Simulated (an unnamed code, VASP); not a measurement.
# BAs in two plane-wave programs, part 2 of 2

Aim: how closely do two programs agree when they are given the same cell, functional and k mesh? The cell is taken from a series of VASP runs on this material, whose earlier steps may have relaxed, scaled or displaced it; both programs get it as it stands.

VASP 6.6.1 and the unnamed code.

So far: The structure; the unnamed code: relaxation of cell and atoms, r2SCAN with rVV10.

## 3. VASP: relaxation of cell and atoms, r2SCAN with rVV10

Level of this step: r2SCAN with rVV10; plane waves and PAW (As, B) (VASP).

The same cell, functional, mesh and smearing now go to VASP, with its own data sets and cutoff.

Lines of VASP's logs that name or quote its potential files are left out.

Input file INCAR:

```
SYSTEM = BAs
PREC = Accurate
ENCUT = 450
EDIFF = 1E-07
NELM = 100
ISMEAR = 0
SIGMA = 0.03
LREAL = .FALSE.
ALGO = Normal
METAGGA = R2SCAN
LUSE_VDW = .TRUE.
IVDW_NL = 2
BPARAM = 11.95
CPARAM = 0.0093
LASPH = .TRUE.
NBANDS = 10
LORBIT = 11
LWAVE = .FALSE.
LCHARG = .FALSE.
KPAR = 4
IBRION = 2
NSW = 50
ISIF = 3
EDIFFG = -0.002
```

Input file POSCAR:

```
BAs
1.0
    0.0000000000      2.3885000000      2.3885000000
    2.3885000000      0.0000000000      2.3885000000
    2.3885000000      2.3885000000      0.0000000000
As B
1 1
Direct
    0.7500000000      0.7500000000      0.7500000000
    0.0000000000      0.0000000000      0.0000000000
```

Input file KPOINTS:

```
Automatic mesh
0
Gamma
12 12 12
0 0 0
```

The projector-augmented-wave data sets are As and B (PBE family, release 64).

Started as:

```console
$ mpirun -np 4 vasp_std
```

Numbers of over 12 decimals in the logs are rounded to 6 here.

What it wrote:

```text
[banner, memory and clock lines left out]
running    4 mpi-ranks, on    1 nodes
 distrk:  each k-point on    1 cores,    4 groups
 distr:  one band on    1 cores,    1 groups

 POSCAR found type information on POSCAR AsB
 POSCAR found :  2 types and       2 ions
|                                                                             |
|               ----> ADVICE to this user running VASP <----                  |
|                                                                             |
|     You have switched on vdW-DFT.                                           |
|     This routine was written and supplied by Jiri Klimes. We recommend      |
|     that you carefully read and cite the following publications:            |
|       J. Klimes, D.R. Bowler, A. Michelides                                 |
|          J. Phys.: Cond Matt. 22 022201 (2010)                              |
|       J. Klimes, D.R. Bowler, A. Michelides                                 |
|          Phys. Rev. B. 83, 195131 (2011)                                    |
|     and references therein.                                                 |
|                                                                             |

|                                                                             |
|               ----> ADVICE to this user running VASP <----                  |
|                                                                             |
|     You enforced a specific xc type in the INCAR file but a different       |
|     [... a line on the potential file left out ...]
|     I HOPE YOU KNOW WHAT YOU ARE DOING!                                     |
|                                                                             |

 LDA part: xc-table for (None), standard interpolation
 POSCAR, INCAR and KPOINTS ok, starting setup
 FFT: planning ... GRIDC
 FFT: planning ... GRID_SOFT
 FFT: planning ... GRID
 WAVECAR not read
 entering main loop
       N       E                     dE             d eps       ncg     rms          rms(c)
Total rVV10 correction in eV:      0.0895850    10.0781823
Total rVV10 correction in eV:      0.0895850    10.0781823
Total rVV10 correction in eV:      0.0895850    10.0781823
Total rVV10 correction in eV:      0.0895850    10.0781823
DAV:   1    -0.411842354989E+00   -0.41184E+00   -0.37190E+03  1440   0.657E+02
DAV:   2    -0.232024440294E+02   -0.22791E+02   -0.21845E+02  2046   0.104E+02
DAV:   3    -0.237368397197E+02   -0.53440E+00   -0.53348E+00  1706   0.161E+01
DAV:   4    -0.237380761867E+02   -0.12365E-02   -0.12363E-02  1744   0.894E-01
DAV:   5    -0.237380780938E+02   -0.19071E-05   -0.19071E-05  1732   0.335E-02    0.499E+00
Total rVV10 correction in eV:      0.0980543    10.0781822
Total rVV10 correction in eV:      0.0980543    10.0781822
Total rVV10 correction in eV:      0.0980543    10.0781822
Total rVV10 correction in eV:      0.0980543    10.0781822
DAV:   6    -0.221759396621E+02    0.15621E+01   -0.97031E-01  1544   0.542E+00    0.281E+00
Total rVV10 correction in eV:      0.1081711    10.0781822
Total rVV10 correction in eV:      0.1081711    10.0781822
Total rVV10 correction in eV:      0.1081711    10.0781822
Total rVV10 correction in eV:      0.1081711    10.0781822
DAV:   7    -0.221409454378E+02    0.34994E-01   -0.19089E-01  1784   0.239E+00    0.959E-01
Total rVV10 correction in eV:      0.1151816    10.0781822
Total rVV10 correction in eV:      0.1151816    10.0781822
Total rVV10 correction in eV:      0.1151816    10.0781822
Total rVV10 correction in eV:      0.1151816    10.0781822
DAV:   8    -0.221378931085E+02    0.30523E-02   -0.15968E-02  1628   0.979E-01    0.914E-02
Total rVV10 correction in eV:      0.1156827    10.0781822
Total rVV10 correction in eV:      0.1156827    10.0781822
Total rVV10 correction in eV:      0.1156827    10.0781822
Total rVV10 correction in eV:      0.1156827    10.0781822
DAV:   9    -0.221380601001E+02   -0.16699E-03   -0.36771E-04  1660   0.152E-01    0.456E-02
Total rVV10 correction in eV:      0.1159735    10.0781822
Total rVV10 correction in eV:      0.1159735    10.0781822
Total rVV10 correction in eV:      0.1159735    10.0781822
Total rVV10 correction in eV:      0.1159735    10.0781822
DAV:  10    -0.221381052471E+02   -0.45147E-04   -0.31569E-05  1594   0.548E-02    0.163E-02
Total rVV10 correction in eV:      0.1160538    10.0781822
Total rVV10 correction in eV:      0.1160538    10.0781822
Total rVV10 correction in eV:      0.1160538    10.0781822
Total rVV10 correction in eV:      0.1160538    10.0781822
DAV:  11    -0.221381059211E+02   -0.67401E-06   -0.53511E-06  1672   0.217E-02    0.747E-03
Total rVV10 correction in eV:      0.1160625    10.0781822
Total rVV10 correction in eV:      0.1160625    10.0781822
Total rVV10 correction in eV:      0.1160625    10.0781822
Total rVV10 correction in eV:      0.1160625    10.0781822
DAV:  12    -0.221381064437E+02   -0.52260E-06   -0.13669E-07  1602   0.281E-03    0.806E-04
Total rVV10 correction in eV:      0.1160600    10.0781822
Total rVV10 correction in eV:      0.1160600    10.0781822
Total rVV10 correction in eV:      0.1160600    10.0781822
Total rVV10 correction in eV:      0.1160600    10.0781822
DAV:  13    -0.221381066131E+02   -0.16942E-06   -0.14216E-08   962   0.870E-04    0.859E-04
[...]
1 F= -.22138107E+02 E0= -.22138107E+02  d E =-.221381E+02
 curvature:   0.00 expect dE= 0.000E+00 dE for cont linesearch  0.000E+00
 trial: gam= 0.00000 g(F)=  0.374E-46 g(S)=  0.134E-03 ort = 0.000E+00 (trialstep = 0.100E+01)
 search vector abs. value=  0.134E-03
 bond charge predicted
       N       E                     dE             d eps       ncg     rms          rms(c)
Total rVV10 correction in eV:      0.1160534    10.0781822
Total rVV10 correction in eV:      0.1160534    10.0781822
Total rVV10 correction in eV:      0.1160534    10.0781822
Total rVV10 correction in eV:      0.1160534    10.0781822
DAV:   1    -0.221381522832E+02   -0.45670E-04   -0.23921E-03  1612   0.314E-01    0.533E-02
Total rVV10 correction in eV:      0.1161965    10.0781822
Total rVV10 correction in eV:      0.1161965    10.0781822
Total rVV10 correction in eV:      0.1161965    10.0781822
Total rVV10 correction in eV:      0.1161965    10.0781822
DAV:   2    -0.221381339627E+02    0.18320E-04   -0.82871E-05  1540   0.600E-02    0.268E-02
Total rVV10 correction in eV:      0.1163444    10.0781822
Total rVV10 correction in eV:      0.1163444    10.0781822
Total rVV10 correction in eV:      0.1163444    10.0781822
Total rVV10 correction in eV:      0.1163444    10.0781822
DAV:   3    -0.221381185318E+02    0.15431E-04   -0.37348E-05  1542   0.332E-02    0.122E-02
Total rVV10 correction in eV:      0.1163683    10.0781822
Total rVV10 correction in eV:      0.1163683    10.0781822
Total rVV10 correction in eV:      0.1163683    10.0781822
Total rVV10 correction in eV:      0.1163683    10.0781822
DAV:   4    -0.221381170783E+02    0.14535E-05   -0.13550E-06  1720   0.727E-03    0.747E-03
Total rVV10 correction in eV:      0.1163876    10.0781822
Total rVV10 correction in eV:      0.1163876    10.0781822
Total rVV10 correction in eV:      0.1163876    10.0781822
Total rVV10 correction in eV:      0.1163876    10.0781822
DAV:   5    -0.221381163932E+02    0.68508E-06   -0.23320E-07  1570   0.355E-03    0.357E-03
Total rVV10 correction in eV:      0.1163898    10.0781822
Total rVV10 correction in eV:      0.1163898    10.0781822
Total rVV10 correction in eV:      0.1163898    10.0781822
Total rVV10 correction in eV:      0.1163898    10.0781822
DAV:   6    -0.221381161826E+02    0.21062E-06   -0.12982E-08   822   0.797E-04    0.156E-04
Total rVV10 correction in eV:      0.1163899    10.0781822
Total rVV10 correction in eV:      0.1163899    10.0781822
Total rVV10 correction in eV:      0.1163899    10.0781822
Total rVV10 correction in eV:      0.1163899    10.0781822
DAV:   7    -0.221381161911E+02   -0.84781E-08   -0.63097E-10   798   0.205E-04
Total rVV10 correction in eV:      0.1163901    10.0781822
Total rVV10 correction in eV:      0.1163901    10.0781822
Total rVV10 correction in eV:      0.1163901    10.0781822
Total rVV10 correction in eV:      0.1163901    10.0781822
Total rVV10 correction in eV:      0.1163901    10.0781822
Total rVV10 correction in eV:      0.1163901    10.0781822
Total rVV10 correction in eV:      0.1163901    10.0781822
Total rVV10 correction in eV:      0.1163901    10.0781822
   2 F= -.22138116E+02 E0= -.22138116E+02  d E =-.959974E-05
 trial-energy change:   -0.000010  1 .order   -0.000015   -0.000134    0.000105
 step:   0.5295(harm=  0.5618)  dis= 0.00000  next Energy=   -22.138141 (dE=-0.348E-04)
 bond charge predicted
       N       E                     dE             d eps       ncg     rms          rms(c)
Total rVV10 correction in eV:      0.1163935    10.0781822
Total rVV10 correction in eV:      0.1163935    10.0781822
Total rVV10 correction in eV:      0.1163935    10.0781822
Total rVV10 correction in eV:      0.1163935    10.0781822
DAV:   1    -0.221381459360E+02   -0.29753E-04   -0.53011E-04  1604   0.148E-01    0.251E-02
Total rVV10 correction in eV:      0.1163261    10.0781822
Total rVV10 correction in eV:      0.1163261    10.0781822
Total rVV10 correction in eV:      0.1163261    10.0781822
Total rVV10 correction in eV:      0.1163261    10.0781822
DAV:   2    -0.221381428393E+02    0.30967E-05   -0.18272E-05  1536   0.282E-02    0.126E-02
Total rVV10 correction in eV:      0.1162564    10.0781822
Total rVV10 correction in eV:      0.1162564    10.0781822
Total rVV10 correction in eV:      0.1162564    10.0781822
Total rVV10 correction in eV:      0.1162564    10.0781822
DAV:   3    -0.221381406835E+02    0.21558E-05   -0.82727E-06  1528   0.156E-02    0.577E-03
Total rVV10 correction in eV:      0.1162452    10.0781822
Total rVV10 correction in eV:      0.1162452    10.0781822
Total rVV10 correction in eV:      0.1162452    10.0781822
Total rVV10 correction in eV:      0.1162452    10.0781822
DAV:   4    -0.221381410764E+02   -0.39294E-06   -0.29850E-07  1608   0.341E-03    0.353E-03
Total rVV10 correction in eV:      0.1162362    10.0781822
Total rVV10 correction in eV:      0.1162362    10.0781822
Total rVV10 correction in eV:      0.1162362    10.0781822
Total rVV10 correction in eV:      0.1162362    10.0781822
DAV:   5    -0.221381413439E+02   -0.26755E-06   -0.50923E-08   820   0.168E-03    0.163E-03
Total rVV10 correction in eV:      0.1162353    10.0781822
Total rVV10 correction in eV:      0.1162353    10.0781822
Total rVV10 correction in eV:      0.1162353    10.0781822
Total rVV10 correction in eV:      0.1162353    10.0781822
DAV:   6    -0.221381414440E+02   -0.10004E-06   -0.49521E-09   786   0.586E-04    0.110E-04
Total rVV10 correction in eV:      0.1162351    10.0781822
Total rVV10 correction in eV:      0.1162351    10.0781822
Total rVV10 correction in eV:      0.1162351    10.0781822
Total rVV10 correction in eV:      0.1162351    10.0781822
DAV:   7    -0.221381414415E+02    0.25373E-08   -0.25423E-10   768   0.141E-04
Total rVV10 correction in eV:      0.1162350    10.0781822
Total rVV10 correction in eV:      0.1162350    10.0781822
Total rVV10 correction in eV:      0.1162350    10.0781822
Total rVV10 correction in eV:      0.1162350    10.0781822
Total rVV10 correction in eV:      0.1162350    10.0781822
Total rVV10 correction in eV:      0.1162350    10.0781822
Total rVV10 correction in eV:      0.1162350    10.0781822
Total rVV10 correction in eV:      0.1162350    10.0781822
   3 F= -.22138141E+02 E0= -.22138141E+02  d E =-.348501E-04
 curvature:  -0.28 expect dE=-0.116E-06 dE for cont linesearch -0.116E-06
 trial: gam=-0.05248 g(F)=  0.199E-46 g(S)=  0.415E-06 ort = 0.746E-05 (trialstep = 0.906E+00)
 search vector abs. value=  0.138E-08
 reached required accuracy - stopping structural energy minimisation
```

From OUTCAR (step 3):

```text
ion  position               nearest neighbor table
   1  0.750  0.750  0.750-   2 2.07   2 2.07   2 2.07   2 2.07
   2  0.000  0.000  0.000-   1 2.07   1 2.07   1 2.07   1 2.07

  LATTYP: Found a face centered cubic cell.
 ALAT       =     4.7770000000

 Subroutine GETGRP returns: Found 24 space group operations
 (whereof 24 operations were pure point group operations)

The static configuration has the point symmetry T_d .

 Found     72 irreducible k-points:

   k-points           NKPTS =     72   k-points in BZ     NKDIM =     72   number of bands    NBANDS=     10

   dimension x,y,z NGX =    24 NGY =   24 NGZ =   24
   dimension x,y,z NGXF=    48 NGYF=   48 NGZF=   48

   ENCUT  =  450.0 eV  33.07 Ry    5.75 a.u.   5.84  5.84  5.84*2*pi/ulx,y,z

   NELECT =       8.0000    total number of electrons

 k-points in reciprocal lattice and weights: Automatic mesh
   0.00000000  0.00000000  0.00000000       0.001
   0.08333333  0.00000000  0.00000000       0.005
   0.16666667  0.00000000  0.00000000       0.005
   0.25000000  0.00000000  0.00000000       0.005
   0.33333333  0.00000000  0.00000000       0.005
   0.41666667  0.00000000  0.00000000       0.005
   0.50000000  0.00000000  0.00000000       0.002
   0.08333333  0.08333333  0.00000000       0.003
   0.16666667  0.08333333  0.00000000       0.014
[...]
-0.33333333  0.50000000  0.16666667       0.007
  -0.25000000  0.50000000  0.25000000       0.003

 average (electrostatic) potential at core
       1 -53.3333       2 -28.1823

 E-fermi :   6.1690

 k-point     1 :       0.0000    0.0000    0.0000
  band No.  band energies     occupation
      1     -10.1469      2.00000
      2       6.0069      2.00000
      3       6.0069      2.00000
      4       6.0069      2.00000
      5       9.4422      0.00000
      6       9.4422      0.00000
      7       9.4422      0.00000
      8      11.1326      0.00000
      9      16.2911      0.00000
    ...

 k-point     2 :       0.0833    0.0000    0.0000
  band No.  band energies     occupation
      1     -10.0270      2.00000
      2       4.9106      2.00000
      3       5.7734      2.00000
      4       5.7734      2.00000
      5       9.6575      0.00000
      6       9.7497      0.00000
      7       9.7497      0.00000
      8      11.7573      0.00000
      9      16.7625      0.00000
    ...

 k-point     3 :       0.1667    0.0000    0.0000
  band No.  band energies     occupation
      1      -9.6712      2.00000
      2       2.8916      2.00000
      3       5.2806      2.00000
      4       5.2806      2.00000
      5       9.5749      0.00000
      6      10.3885      0.00000
      7      10.3885      0.00000
      8      13.1674      0.00000
      9      17.7404      0.00000
    ...

  Total        0.0023933      0.0023933      0.0023933      0.0000000      0.0000000      0.0000000
  in kB        0.1404721      0.1404721      0.1404721      0.0000000      0.0000000      0.0000000
  external PRESSURE =       0.1404721 kB  Pullay stress =       0.0000000 kB

  energy-cutoff  :      450.00
  volume of cell :       27.30
      direct lattice vectors                 reciprocal lattice vectors
     0.000000000  2.389813947  2.389813947    -0.209221308  0.209221308  0.209221308
     2.389813947 -0.000000000  2.389813947     0.209221308 -0.209221308  0.209221308
     2.389813947  2.389813947  0.000000000     0.209221308  0.209221308 -0.209221308

 POSITION                                       TOTAL-FORCE (eV/Angst)
 -----------------------------------------------------------------------------------
      3.58472      3.58472      3.58472         0.000000     -0.000000     -0.000000
      0.00000      0.00000      0.00000        -0.000000      0.000000      0.000000
 -----------------------------------------------------------------------------------
    total drift:                               -0.000000     -0.000000     -0.000000

  FREE ENERGIE OF THE ION-ELECTRON SYSTEM (eV)
  ---------------------------------------------------
  free  energy   TOTEN  =       -22.1381414415 eV

  energy  without entropy=      -22.1381414415  energy(sigma->0) =      -22.13814144

 reached required accuracy - stopping structural energy minimisation

 total charge
# of ion       s       p       d       tot
------------------------------------------
    1        1.171   1.692   0.092   2.955
    2        0.668   1.162   0.000   1.830
--------------------------------------------------
tot          1.839   2.854   0.092   4.785

[... 3 further parts left out ...]
```

## 4. Differences

Known differences besides the potentials themselves: VASP keeps PBE cores, the unnamed code makes them for the functional; both relaxations stop at a tolerance, which leaves soft axes loose, and VASP keeps its plane-wave basis; the data sets hold 18 valence electrons in the unnamed code (default PAW (the set named soft_2) files) and 8 in VASP; the cutoff is 500 eV in the unnamed code and 450 eV in VASP; the unnamed code adds a Pulay correction to the stress that steers its cell, VASP none. Total energies have different zeros and are not compared.

Compared:

```csv
quantity,unnamed code,VASP,difference
volume (Å³),27.21,27.30,-0.31 %
"edge a after relaxation, in the typed setting (Å)",3.376,3.380,-0.10 %
```

The walks stopped with 0.00 GPa left in the unnamed code and 0.01 GPa in VASP; each walk ends within a tolerance, so the volume difference is uncertain by about these residues over the bulk modulus, most in soft cells.

## 5. Summary of results

```
difference in volume (relaxation of cell and atoms, r2SCAN with rVV10) : -0.31 %
```

**Reading.** The difference in volume is -0.31 % (relaxation of cell and atoms, r2SCAN with rVV10), within the 1.2 % picked in this series as the mark of a large difference, as far as the stopping tolerances let one tell. How closely two codes agree says nothing of how well the functional describes the real material.

[Lines on the potential files, build, host, timing and source positions are cut from VASP's logs without a mark.]

[Logs are printed without paths, hosts, clocks, repeated set-up lines and the standing remarks that a program may print on its own settings, such as how far it seeks lower states.]

[Hosts, paths, dates, database ids (printed as entryN), source tags and the programs' standing remarks are cut or masked in the printed files.]
